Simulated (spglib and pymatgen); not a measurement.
```yaml
crystal:
  lattice:
    - [4.28962, 0.00000, 0.00000]
    - [-2.14481, 3.71492, 0.00000]
    - [0.00000, 0.00000, 8.32011]
  atoms:
    - { symbol: Eu, position: [0.00000, 0.00000, 0.50000] }
    - { symbol: Eu, position: [0.00000, 0.00000, 0.00000] }
    - { symbol: P, position: [0.66667, 0.33333, 0.75000] }
    - { symbol: P, position: [0.33333, 0.66667, 0.25000] }
    - { symbol: Au, position: [0.33333, 0.66667, 0.75000] }
    - { symbol: Au, position: [0.66667, 0.33333, 0.25000] }
```

Q: Compute the reciprocal basis b1, b2, b3 (a_i·b_j = 2π δ_ij).

A: rows in 1/Å:
```
1.4647  0.8457  0.0000
0.0000  1.6913  0.0000
0.0000  0.0000  0.7552
```

Zone volume 1.871 Å⁻³.

Q: Reduce the Γ-centred 12×12×6 Monkhorst–Pack mesh by symmetry and time reversal: how many points are left?

A: 76 of 864.

Structure: Materials Project mp-22783, relaxed with DFT. Worked out with spglib and pymatgen to 0.01 Å.
